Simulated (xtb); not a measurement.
p-xylylene (C8H8), SMILES c1c(ccc(=C)c1)=C. All values are semi-empirical tight-binding results from xtb (GFN2-xTB unless named), good for trends rather than for accurate numbers. The structure is a stationary point at GFN2-xTB.

Optimised geometry:

```xyz
16

C      0.0000     0.0000    -2.7808
C      0.0000     0.0000    -1.4347
C      0.0000    -1.2291    -0.6702
C      0.0000    -1.2291     0.6702
C      0.0000     0.0000     1.4347
C      0.0000     0.0000     2.7808
C      0.0000     1.2291     0.6702
C      0.0000     1.2291    -0.6702
H      0.0000    -0.9168    -3.3450
H      0.0000     0.9168    -3.3450
H      0.0000    -2.1572    -1.2246
H      0.0000    -2.1572     1.2246
H      0.0000     0.9168     3.3450
H      0.0000    -0.9168     3.3450
H      0.0000     2.1572     1.2246
H      0.0000     2.1572    -1.2246
```
Charge 0, spin multiplicity 1.

```yaml
point_group_as_xtb_finds_it: D2h
orbital_gap: 2.17 eV
dipole_moment: 0.00 D
zero_point_energy: 80.5 kcal/mol
G − E(el) at 298.15 K (modified RRHO): 61.9 kcal/mol
static polarisability (D4 model): 90.4 bohr³
solvation energy, GFN2-xTB/ALPB(water): -0.9 kcal/mol
solvation energy, GFN2-xTB/ALPB(methanol): -5.9 kcal/mol
```

Computed IR lines (harmonic; lines under 4 % of the strongest left out, lines within 3 cm⁻¹ merged):
ν (cm⁻¹): 448 (w), 835 (m), 856 (w), 3063 (w), 3076 (vs), 3106 (w), 3135 (s) (against the strongest line: vs over 80 %, s over 45 %, m over 15 %, w over 4 %, vw less)

Computed atomic charges and the Wiberg bond orders between heavy atoms:
charges (e) C1 -0.09, C2 0.02, C3 -0.03, C4 -0.03, C5 0.02, C6 -0.09, C7 -0.03, C8 -0.03, H9 0.04, H10 0.04, H11 0.03, H12 0.03, H13 0.04, H14 0.04, H15 0.03, H16 0.03. Bond orders C1–C2 1.71, C2–C3 1.12, C3–C4 1.76, C4–C5 1.12, C5–C6 1.71, C5–C7 1.12, C2–C8 1.12, C7–C8 1.76.
